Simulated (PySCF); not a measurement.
Si(Cl)2(Br)(Me) (CH3BrCl2Si), SMILES C[Si](Cl)(Cl)Br.

Coordinates come from a TPSSh-D3(BJ)/def2-SVP optimisation.

Method: TDA-PBE/def2-SVPD (PySCF).

Vertical excitations.  State labels are in the subgroup Cs.

Computed UV-visible absorptions:
```
state  symmetry  energy (eV)  λ (nm)      f                                              main pairs
-----  --------  -----------  ------  -----  ------------------------------------------------------
S1           A"         6.07     204  0.007                                          HOMO→LUMO 98 %
S2           A'         6.21     200  0.025                                        HOMO−1→LUMO 97 %
S3           A'         6.65     186  0.037                                        HOMO−2→LUMO 92 %
S4           A"         6.66     186  0.019                                        HOMO−3→LUMO 93 %
S5           A"         7.01     177  0.002                      HOMO−4→LUMO 65 %, HOMO→LUMO+1 31 %
S6           A'         7.10     175  0.002                      HOMO−5→LUMO 54 %, HOMO→LUMO+2 43 %
S7           A"         7.10     175  0.006  HOMO→LUMO+1 50 %, HOMO−4→LUMO 31 %, HOMO−1→LUMO+2 15 %
S8           A"         7.14     174  0.013                                      HOMO−1→LUMO+2 81 %
S9           A'         7.16     173  0.005                                      HOMO−1→LUMO+1 84 %
S10          A"         7.23     171  0.011                                        HOMO→LUMO+3 98 %
T1           A"         5.71     217      0                                          HOMO→LUMO 99 %
T2           A'         5.79     214      0                                        HOMO−1→LUMO 99 %
T3           A'         6.26     198      0                                        HOMO−2→LUMO 98 %
T4           A"         6.34     196      0                                        HOMO−3→LUMO 99 %
```
Triplets are in the Tamm–Dancoff approximation.
